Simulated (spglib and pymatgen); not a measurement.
Simulated powder pattern, Co Kα, λ = 1.79026 Å (kinematic, ideal powder, no thermal factors, no anomalous dispersion; the 14 strongest lines at most, above 1 %, up to 2θ = 90°):

| 2θ (°) | I/Imax (%) |
|---|---|
| 31.36 | 8.6 |
| 32.10 | 43 |
| 33.11 | 14 |
| 35.45 | 100 |
| 35.86 | 41 |
| 41.44 | 31 |
| 43.61 | 14 |
| 48.37 | 10.0 |
| 49.60 | 17 |
| 53.17 | 18 |
| 54.70 | 10 |
| 57.69 | 11 |
| 64.18 | 19 |
| 66.13 | 10 |

Q: Which structure gives this pattern?
(A) BaTm2ZnO5, Pnma (No. 62), a = 12.3035 Å, b = 5.7024 Å, c = 7.0647 Å, α = β = γ = 90.00°
(B) BaEr2ZnO5, Pnma (No. 62), a = 12.3558 Å, b = 5.7243 Å, c = 7.0965 Å, α = β = γ = 90.00°
(C) BaGd2ZnO5, Pnma (No. 62), a = 12.5858 Å, b = 5.8199 Å, c = 7.2350 Å, α = β = γ = 90.00°
(D) Ba5Gd8Zn4O21, I4/m (No. 87), a = b = 14.0502 Å, c = 5.8157 Å, α = β = γ = 90.00°

A: D, Ba5Gd8Zn4O21, I4/m (No. 87), a = b = 14.0502 Å, c = 5.8157 Å, α = β = γ = 90.00°

Other candidates: BaTm2ZnO5, DFT-relaxed, Materials Project mp-6250; BaEr2ZnO5, DFT-relaxed, Materials Project mp-6495; BaGd2ZnO5, DFT-relaxed, Materials Project mp-15904.

Coordinates from mp-16538 of the Materials Project (computed, not measured). Analysis: spglib and pymatgen, 0.01 Å.
